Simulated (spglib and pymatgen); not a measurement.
```
CELL_PARAMETERS angstrom
      4.11854     0.00000     0.00000
      0.00000     4.11854     0.00000
      0.00000     0.00000     9.41917
ATOMIC_POSITIONS crystal
  Pr 0.00000 0.50000 0.87510
  Pr 0.50000 0.00000 0.12490
  I  0.50000 0.00000 0.67318
  I  0.00000 0.50000 0.32682
  O  0.00000 0.00000 0.00000
  O  0.50000 0.50000 0.00000
```

**Question.** Convert this structure to an XYZ file.

**Answer.** 
```xyz
6
Lattice="4.1185 0.0000 0.0000 0.0000 4.1185 0.0000 0.0000 0.0000 9.4192" Properties=species:S:1:pos:R:3 pbc="T T T"
Pr     0.0000     2.0593     8.2427
Pr     2.0593     0.0000     1.1765
I      2.0593     0.0000     6.3408
I      0.0000     2.0593     3.0784
O      0.0000     0.0000     0.0000
O      2.0593     2.0593     0.0000
```

Structure: Materials Project mp-29254, relaxed with DFT. (spglib and pymatgen; tolerance 0.01 Å.)
